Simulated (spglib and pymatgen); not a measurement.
```
CELL_PARAMETERS angstrom
      0.00000     6.25612     6.25612
      6.25612     0.00000     6.25612
      6.25612     6.25612     0.00000
ATOMIC_POSITIONS crystal
  Rb 0.75000 0.75000 0.75000
  Rb 0.25000 0.25000 0.25000
  Sc 0.00000 0.00000 0.00000
  Tl 0.50000 0.50000 0.50000
  I  0.76856 0.23144 0.23144
  I  0.23144 0.76856 0.76856
  I  0.23144 0.76856 0.23144
  I  0.76856 0.23144 0.76856
  I  0.23144 0.23144 0.76856
  I  0.76856 0.76856 0.23144
```

### Question
Convert this structure to an XYZ file.

### Answer

```xyz
10
Lattice="0.0000 6.2561 6.2561 6.2561 0.0000 6.2561 6.2561 6.2561 0.0000" Properties=species:S:1:pos:R:3 pbc="T T T"
Rb     9.3842     9.3842     9.3842
Rb     3.1281     3.1281     3.1281
Sc     0.0000     0.0000     0.0000
Tl     6.2561     6.2561     6.2561
I      2.8958     6.2561     6.2561
I      9.6164     6.2561     6.2561
I      6.2561     2.8958     6.2561
I      6.2561     9.6164     6.2561
I      6.2561     6.2561     2.8958
I      6.2561     6.2561     9.6164
```

Structure: Materials Project mp-1114163, relaxed with DFT. (spglib and pymatgen; tolerance 0.01 Å.)
